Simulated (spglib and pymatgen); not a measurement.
Simulated powder pattern, Co Kα, λ = 1.79026 Å (kinematic, ideal powder, no thermal factors, no anomalous dispersion; the 14 strongest lines at most, above 1 %, up to 2θ = 90°):

```csv
2θ (°),I/Imax (%)
20.67,100
28.95,58
29.32,63
32.22,29
33.67,20
38.10,13
38.68,15
39.50,20
41.31,23
42.05,12
48.39,15
50.98,12
51.13,33
79.55,11
```

### Question
To which candidate does the pattern belong?
A. Ni17(GeSe)4, P4mm (No. 99), a = b = 3.6007 Å, c = 25.4298 Å, α = β = γ = 90.00°
B. CaSeO3, P2₁/c (No. 14), a = 6.3934 Å, b = 6.8062 Å, c = 8.1813 Å, α = γ = 90.00°, β = 127.02°
C. Nd6Ge3Se14, P3 (No. 143), a = b = 10.6683 Å, c = 6.0831 Å, α = β = 90.00°, γ = 120.00°
D. Ge(SeO3)2, P2₁/c (No. 14), a = 5.0766 Å, b = 6.8186 Å, c = 8.8349 Å, α = γ = 90.00°, β = 124.03°

### Answer
D, Ge(SeO3)2, P2₁/c (No. 14), a = 5.0766 Å, b = 6.8186 Å, c = 8.8349 Å, α = γ = 90.00°, β = 124.03°

Other candidates: Ni17(GeSe)4, DFT-relaxed, Materials Project mp-1220298; CaSeO3, DFT-relaxed, Materials Project mp-557997; Nd6Ge3Se14, DFT-relaxed, Materials Project mp-1220273.

Coordinates from mp-1205339 of the Materials Project (computed, not measured). Worked out with spglib and pymatgen to 0.01 Å.
